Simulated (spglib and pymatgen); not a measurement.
This cell was written in a non-standard basis with a shifted origin.

```xyz
12
Lattice="-8.9150 1.6576 2.5324 0.5295 9.9634 1.9302 -4.9743 -3.0995 -1.2757" Properties=species:S:1:pos:R:3 pbc="T T T"
Mn   -12.8969     5.4222     2.5121
Mn    -2.0371     5.9689     1.1417
Mn    -8.4898     3.3515     2.7451
Mn    -2.6043     0.7988     0.0990
Rh    -4.8367     5.9923     1.6047
Rh    -8.7905     6.2130     2.3842
Rh    -6.7106     0.0079     0.2269
Rh   -10.6644     0.2287     1.0064
Si    -7.0448     5.0373     1.3196
Si    -4.9625     1.5181     0.9564
Si    -8.4564     1.1837     1.2915
Si    -5.5644     7.8024     2.9304
```

**Question.** Reduce this cell to its standard setting and name the space group.

**Answer.** Orthorhombic, point group mmm, Pearson symbol oP12; the primitive cell holds 12 atoms. Sites, in one of the equivalent choices of origin:

Space group Pnma (No. 62); a = 5.998 Å, b = 3.826 Å, c = 7.257 Å, α = 90.00°, β = 90.00°, γ = 90.00°

```json
[
 {"atom": "Mn", "site": "4c", "symmetry": ".m.", "x": "0.0304", "y": "0.2500", "z": "0.1812"},
 {"atom": "Si", "site": "4c", "symmetry": ".m.", "x": "0.2359", "y": "0.7500", "z": "0.3777"},
 {"atom": "Rh", "site": "4c", "symmetry": ".m.", "x": "0.1618", "y": "0.2500", "z": "0.5639"}
]
```

Coordinates from mp-22565 of the Materials Project (computed, not measured). By spglib and pymatgen, symprec 0.01 Å.
